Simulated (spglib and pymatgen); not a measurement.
Simulated powder pattern, Cu Kα, λ = 1.54184 Å (kinematic, ideal powder, no thermal factors, no anomalous dispersion; the 14 strongest lines at most, above 1 %, up to 2θ = 90°):

```json
[
 {"2θ (°)": "13.57", "I/Imax (%)": "23"},
 {"2θ (°)": "24.63", "I/Imax (%)": "75"},
 {"2θ (°)": "27.32", "I/Imax (%)": "74"},
 {"2θ (°)": "28.39", "I/Imax (%)": "24"},
 {"2θ (°)": "34.24", "I/Imax (%)": "23"},
 {"2θ (°)": "35.12", "I/Imax (%)": "65"},
 {"2θ (°)": "35.54", "I/Imax (%)": "65"},
 {"2θ (°)": "41.25", "I/Imax (%)": "26"},
 {"2θ (°)": "41.53", "I/Imax (%)": "100"},
 {"2θ (°)": "42.63", "I/Imax (%)": "56"},
 {"2θ (°)": "46.11", "I/Imax (%)": "26"},
 {"2θ (°)": "46.44", "I/Imax (%)": "61"},
 {"2θ (°)": "56.38", "I/Imax (%)": "33"},
 {"2θ (°)": "71.37", "I/Imax (%)": "23"}
]
```

Q: To which candidate does the pattern belong?
A. Tm6Al7Cu16, Fm-3m (No. 225), a = b = c = 12.1355 Å, α = β = γ = 90.00°
B. TmCuSi, P-6m2 (No. 187), a = b = 4.1246 Å, c = 3.6115 Å, α = β = 90.00°, γ = 120.00°
C. Tm(CuTe)3, Pmn2₁ (No. 31), a = 12.7260 Å, b = 7.5975 Å, c = 6.9061 Å, α = β = γ = 90.00°
D. K2(CuTe)5, Cmcm (No. 63), a = 4.1078 Å, b = 16.0671 Å, c = 18.7390 Å, α = β = γ = 90.00°

A: C, Tm(CuTe)3, Pmn2₁ (No. 31), a = 12.7260 Å, b = 7.5975 Å, c = 6.9061 Å, α = β = γ = 90.00°

Other candidates: Tm6Al7Cu16, DFT-relaxed, Materials Project mp-980195; TmCuSi, DFT-relaxed, Materials Project mp-1216594; K2(CuTe)5, DFT-relaxed, Materials Project mp-28737.

Structure: Materials Project mp-640889, relaxed with DFT. By spglib and pymatgen, symprec 0.01 Å.
